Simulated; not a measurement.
A self-consistent single point of C (I4/mmm, 4 atoms in the cell) with the unnamed code.

Method of the run: PBE0 (plane waves, PAW; the unnamed code).

```xyz
4
Lattice="-2.2026 2.2026 1.2629 2.2026 -2.2026 1.2629 2.2026 2.2026 -1.2629" Properties=species:S:1:pos:R:3 pbc="T T T"
C      0.7939     0.7939     0.0000
C      1.4087     1.4087     1.2629
C      1.4087    -1.4087     1.2629
C     -1.4087     1.4087     1.2629
```

Reference input (self-consistent single point, DFT, PBE0, plane waves, default PAW files): basis.ecutwfc = 420 eV; kpoints.mp_grid.grid = 6 6 6; hamiltonian.xc = pbe0; hamiltonian.pseudopotentials = {kind: paw}, with the files named one by one; scf.occupations.method = fixed. This run's input differs from it in these lines:

Input for the unnamed code:
```diff
@@ -14,3 +14,3 @@
   mp_grid:
-    grid: [6, 6, 6]
+    grid: [8, 8, 8]
 hamiltonian:
```

Log, with long lists cut:

```
   [... inner SCF lines left out ...]
SCF 1 stopped early in 3 iterations: F = -1002.434273 eV  dr2 = 3.90e-5
Functional: x = 0.75 pbe(κ = 0.804, μ = 0.2195149727645171) + 0.25 exact, c = pbe(β = 0.06672455060314922)
Exchange kernel: α = 0.2500, full range, Wigner–Seitz truncation, v(0) = 18486.7087 eV·Å³, q-mesh 8×8×8, nearest image of the exchange supercell L = 20.21 Å, …
SCF 2 stopped early in 5 iterations: F = -1002.845592 eV  dr2 = 2.18e-6
hybrid outer 1: dexx = +6.110e-3 eV, tail = 2.68e-5 eV
Exchange kernel: α = 0.2500, full range, Wigner–Seitz truncation, v(0) = 18486.7087 eV·Å³, q-mesh 8×8×8, nearest image of the exchange supercell L = 20.21 Å, …
SCF 3 converged in 3 iterations: F = -1002.845671 eV  dr2 = 2.52e-9
hybrid outer 2: dexx = +4.659e-7 eV, tail = 1.83e-8 eV, Δε = 3.53e-3 eV (about 1.00e-4 eV left of the loop's levels), ΔF = 1.33e-3 eV/Å (tail 4.43e-4)
the search or the solves at the SCF's close seem to have found levels that the self-consistency loop had missed (the run counts 2) …
hybrid SCF converged: 2 outer / 8 inner (+3 warm-up), last move |dexx| = 4.66e-7 eV, tail = 1.83e-8 eV
Stability not checked (fock_operator)
Free energy (F): -1002.845671 eV
Frozen-core exchange: fock
Internal energy: -1002.845671 eV  (E = F + TS)
E sigma→0 (E₀):  -1002.845671 eV
Fermi energy:    11.254223 eV
--- Forces (eV/Å), atoms counted from 1 ---
   [... lines left out ...]
  atom   4  C     -0.11322310     0.11322310    -0.00000000
--- Stress (GPa, compression-positive) ---
      -16.647214       0.000000       0.000000
        0.000000     -16.647214      -0.000000
        0.000000      -0.000000     -16.323454
  P = ⅓ Tr σ = -16.5393 GPa (-165.393 kbar)
  The stress holds the Pulay correction. Without it, at fixed plane waves, as pw.x and ABINIT print it: P = -17.2972 GPa
```

The run converged, with 11 iterations in all over 3 SCF loops. Against the reference run the free energy is nearly the same (within 1 meV/atom), the pressure stays at -16.54 GPa, the largest force hardly changes (0.158 to 0.160 eV/Å) and the gap on the mesh goes from 4.449 to 4.384 eV.

The starting cell comes from a database of computed structures (which also holds hypothetical and non-ambient phases and stackings), without a prior relaxation at this level. Its lattice was rescaled by a random factor within 2.5 % of one. With a pressure of about -17 GPa the cell is away from its equilibrium volume at this level. The unnamed code's pressure includes its estimate of the finite-basis (Pulay) stress. Without the estimate this run gives -17.30 GPa.

Cost on one core of a shared machine: roughly 40 s.
